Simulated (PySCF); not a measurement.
Gas-phase reaction: SnCl₂ + 2 H₂ → SnH₄ + Cl₂

Method: PySCF energies (xtb for GFN2) plus ideal-gas RRHO corrections (1 bar). † marks an energy on the PBE0/def2-TZVP geometry and frequencies; other levels use their own. CCSD(T) freezes the core. All species are closed-shell singlets. Sn: scalar-relativistic def2 core potential, no spin-orbit coupling. CCSD(T) isn't extrapolated to the basis-set limit; its ΔH°(298 K) is 343.6 kJ in def2-SVP and 345.7 kJ in def2-TZVPP. The harmonic model lacks anharmonicity and excited electronic states, which grow with temperature; levels with a mode under 35 cm⁻¹ are left out. Soft modes under 120 cm⁻¹ make the harmonic entropy rough for SnCl₂.

| level | ΔE electronic, kJ | ΔH°(298 K), kJ | ΔS°(298 K), J/K | ΔG°(2500 K), kJ |
|---|---|---|---|---|
| CCSD(T)/def2-TZVPP† | 342 | 346 | -116 | 649 |
| GFN2-xTB | 354 | 364 | -119 | 676 |
| M06-2X/def2-TZVP† | 385 | 388 | -116 | 692 |
| PBE/def2-TZVP† | 357 | 360 | -116 | 663 |
| PBE0/def2-SVP† | 350 | 353 | -116 | 657 |
| LDA/def2-TZVP† | 310 | 314 | -116 | 617 |
| ωB97M-V/def2-TZVP† | 347 | 351 | -116 | 654 |
| ωB97X-V/def2-TZVP† | 340 | 344 | -116 | 647 |
ΔH° is lowest at LDA/def2-TZVP† and highest at M06-2X/def2-TZVP†. No reference value is set beside these.
